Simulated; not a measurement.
Input (CCSD(T)/aug-cc-pVDZ):

Input for the program:
```yaml
crystal:
  periodic: [false, false, false]
  atoms:
    - {symbol: O, position_ang: [0.03473276, 1.37121049, -0.15560271]}
    - {symbol: C, position_ang: [-0.00200346, 0.03729429, 0.36420643]}
    - {symbol: H, position_ang: [0.87645921, 1.77193603, 0.08647695]}
    - {symbol: H, position_ang: [0.00910207, 0.07921401, 1.46234454]}
    - {symbol: C, position_ang: [-1.31970711, -0.56309653, -0.08808575]}
    - {symbol: C, position_ang: [1.19986002, -0.76878590, -0.10984398]}
    - {symbol: H, position_ang: [-1.35501537, -0.61456154, -1.17813230]}
    - {symbol: H, position_ang: [1.21076781, -0.82473828, -1.20020714]}
    - {symbol: H, position_ang: [-2.15396266, 0.04997558, 0.25341600]}
    - {symbol: H, position_ang: [2.13534819, -0.30892154, 0.21970999]}
    - {symbol: H, position_ang: [-1.44042888, -1.57076510, 0.31269607]}
    - {symbol: H, position_ang: [1.17097078, -1.78429425, 0.29085725]}
basis:
  gaussian:
    orbitals: aug-cc-pVDZ
magnetization: {spin_polarized: false}
correlation: {method: ccsd_t, electrons: outside_noble_gas}
output: {forces: true}
```

Output:

```
Functional definition: HF
integrals: 0.56 GiB planned
1603 factors; integrals over basis functions are off by at most 8.5e-4 eV
mean field: 0.73 GiB planned
mean field evaluation 1: about -5251.4435 eV, gradient 4.2e1 eV
mean field evaluation 2: about -5251.4869 eV, gradient 4.2e1 eV
mean field evaluation 4: about -5255.8009 eV, gradient 4.2e0 eV
mean field evaluation 8: about -5255.8582 eV, gradient 2.3e-1 eV
mean field evaluation 16: about -5251.4435 eV, gradient 4.2e1 eV
mean field -5255.85838129 eV, -193.1492329637 hartree, gradient 1.2e-6 eV, S^2 0.000000; 0 other end points of the search recorded, 0 dependent functions left out
4 core orbitals not correlated
reference -5255.85838129 eV, -193.1492329637 hartree; 13, 13 occupied and 147, 147 virtual orbitals, 1603 factors
densities: 3.39 GiB planned
second order -17.89766393 eV of doubles, -0.00000000 eV of singles
coupled cluster: 1.74 GiB planned
cycle   1  -18.65346379 eV  change   -7.6e-1 eV  update   9.0e-2
cycle   2  -19.10465833 eV  change   -4.5e-1 eV  update   2.5e-2
cycle   3  -19.20642074 eV  change   -1.0e-1 eV  update   1.2e-2
cycle   4  -19.20547583 eV  change    9.4e-4 eV  update   2.7e-3
cycle   5  -19.20526753 eV  change    2.1e-4 eV  update   1.2e-3
cycle   6  -19.20561267 eV  change   -3.5e-4 eV  update   3.5e-4
cycle   7  -19.20553843 eV  change    7.4e-5 eV  update   1.4e-4
cycle   8  -19.20549569 eV  change    4.3e-5 eV  update   5.0e-5
cycle   9  -19.20549515 eV  change    5.4e-7 eV  update   1.8e-5
cycle  10  -19.20549623 eV  change   -1.1e-6 eV  update   6.0e-6
perturbative correction -0.59801306 eV, -0.0219765748 hartree
the calculation of the forces begins
Total energy: -5275.66189058 eV, -193.8769985069 hartree
Atom 0 at     0.034733     1.371210    -0.155603 Å, force    -0.220540     0.344254    -0.258879 eV/Å
Atom 1 at    -0.002003     0.037294     0.364206 Å, force     0.084942    -0.083277     0.049838 eV/Å
Atom 2 at     0.876459     1.771936     0.086477 Å, force     0.184733     0.065265     0.068831 eV/Å
Atom 3 at     0.009102     0.079214     1.462345 Å, force     0.002872     0.020395     0.427850 eV/Å
Atom 4 at    -1.319707    -0.563097    -0.088086 Å, force     0.056386     0.059378    -0.016605 eV/Å
Atom 5 at     1.199860    -0.768786    -0.109844 Å, force    -0.061723     0.036843     0.004692 eV/Å
Atom 6 at    -1.355015    -0.614562    -1.178132 Å, force     0.000041    -0.015321    -0.483127 eV/Å
Atom 7 at     1.210768    -0.824738    -1.200207 Å, force    -0.009568    -0.010837    -0.486496 eV/Å
Atom 8 at    -2.153963     0.049976     0.253416 Å, force    -0.363569     0.272199     0.158258 eV/Å
Atom 9 at     2.135348    -0.308922     0.219710 Å, force     0.394957     0.208270     0.147286 eV/Å
Atom 10 at    -1.440429    -1.570765     0.312696 Å, force    -0.038282    -0.449934     0.193042 eV/Å
Atom 11 at     1.170971    -1.784294     0.290857 Å, force    -0.030249    -0.447235     0.195311 eV/Å
Dipole moment:     0.232721    -0.175076     0.173784 e Å
```
